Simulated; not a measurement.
Density of states of a sheet of RbH (2 atoms in the cell).

```yaml
crystal:
  lattice:
    - [4.39874, 0.00000, 0.00000]
    - [-2.19937, 3.80942, 0.00000]
    - [0.00000, 0.00000, 14.00000]
  atoms:
    - { symbol: Rb, position: [0.66667, 0.33333, 0.50000] }
    - { symbol: H, position: [0.33333, 0.66667, 0.50000] }
```

Method of the run: PBE, harder PAW files (source: dft) (plane waves).

SCF settings: basis.ecutwfc = 800 eV; kpoints.mp_grid.grid = 6 6 1; hamiltonian.xc = pbe; hamiltonian.pseudopotentials = {kind: paw, source: dft}; scf.occupations.method = cold; scf.occupations.width = 0.2 eV. Keys of the DOS step: output.dos.nscf_kmesh.grid = 9 9 1.

The starting cell was generated: these elements placed on a structure prototype, without a prior relaxation; it need not be a known phase or ordering of this composition. Its lattice was rescaled in the plane by a random factor within 2.5 % of one.

Total DOS (both spins), as means of the tabulated values in each energy bin; the zero is the program's Fermi level or highest filled level, and the curve is cut to this window:

```
E (eV) | states/eV/cell
    -7.88 |  0.00
    -7.62 |  0.00
    -7.38 |  0.00
    -7.12 |  0.00
    -6.88 |  0.00
    -6.62 |  0.00
    -6.38 |  0.00
    -6.12 |  0.00
    -5.88 |  0.00
    -5.62 |  0.00
    -5.38 |  0.00
    -5.12 |  0.00
    -4.88 |  0.00
    -4.62 |  0.00
    -4.38 |  0.00
    -4.12 |  0.00
    -3.88 |  0.00
    -3.62 |  0.00
    -3.38 |  0.00
    -3.12 |  0.00
    -2.88 |  0.00
    -2.62 | ##### 0.65
    -2.38 | ####### 0.86
    -2.12 | ######### 1.10
    -1.88 | ############## 1.77
    -1.62 | ############################# 3.56
    -1.38 |  0.05
    -1.12 |  0.00
    -0.88 |  0.00
    -0.62 |  0.00
    -0.38 |  0.00
    -0.12 |  0.00
     0.12 |  0.00
     0.38 |  0.00
     0.62 |  0.00
     0.88 |  0.00
     1.12 | # 0.14
     1.38 | ################ 1.95
     1.62 | ################# 2.14
     1.88 | ################### 2.32
     2.12 | ##################### 2.57
     2.38 | ########################## 3.18
     2.62 | ############################## 3.74
     2.88 | ################### 2.43
     3.12 | ############ 1.46
     3.38 | ################### 2.43
     3.62 | ############## 1.78
```

The gap on the SCF mesh is 2.67 eV.

Keys are those of the program.
